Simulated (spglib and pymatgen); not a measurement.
Space group Immm (No. 71); a = 3.4793 Å, b = 4.8605 Å, c = 12.6005 Å, α = 90.00°, β = 90.00°, γ = 90.00°

```json
[
 {"atom": "Nb", "site": "4j", "symmetry": "mm2", "x": "0.0000", "y": "0.5000", "z": "0.1156"},
 {"atom": "P", "site": "4h", "symmetry": "m2m", "x": "0.5000", "y": "0.2339", "z": "0.0000"},
 {"atom": "Se", "site": "4i", "symmetry": "mm2", "x": "0.0000", "y": "0.0000", "z": "0.2132"}
]
```

In the conventional cell, repeated periodically, the Nb atom at (0.0000, 0.5000, 0.1156) of the first cell is replaced by Sc; no atom relaxes.

Question: What space group results, and how do the sites split?

Answer: Orthorhombic, point group mm2 (order 4, from 8), Pearson symbol oP12. Sites in one of the equivalent settings:

Space group Pmm2 (No. 25); a = 3.4793 Å, b = 4.8604 Å, c = 12.6005 Å, α = β = γ = 90.00°

```json
[
 {"atom": "Nb", "site": "1b", "symmetry": "mm2", "x": "0.0000", "y": "0.5000", "z": "0.8844"},
 {"atom": "Nb", "site": "1c", "symmetry": "mm2", "x": "0.5000", "y": "0.0000", "z": "0.6156"},
 {"atom": "P", "site": "2h", "symmetry": "m..", "x": "0.5000", "y": "0.2339", "z": "0.0000"},
 {"atom": "Se", "site": "1d", "symmetry": "mm2", "x": "0.5000", "y": "0.5000", "z": "0.7132"},
 {"atom": "Se", "site": "1a", "symmetry": "mm2", "x": "0.0000", "y": "0.0000", "z": "0.7868"},
 {"atom": "Nb", "site": "1c", "symmetry": "mm2", "x": "0.5000", "y": "0.0000", "z": "0.3844"},
 {"atom": "Sc", "site": "1b", "symmetry": "mm2", "x": "0.0000", "y": "0.5000", "z": "0.1156"},
 {"atom": "P", "site": "2g", "symmetry": "m..", "x": "0.0000", "y": "0.2661", "z": "0.5000"},
 {"atom": "Se", "site": "1a", "symmetry": "mm2", "x": "0.0000", "y": "0.0000", "z": "0.2132"},
 {"atom": "Se", "site": "1d", "symmetry": "mm2", "x": "0.5000", "y": "0.5000", "z": "0.2868"}
]
```

The structure is the DFT-relaxed one (GGA, GGA+U or r2SCAN) of Materials Project entry mp-7524. Worked out with spglib and pymatgen to 0.01 Å.
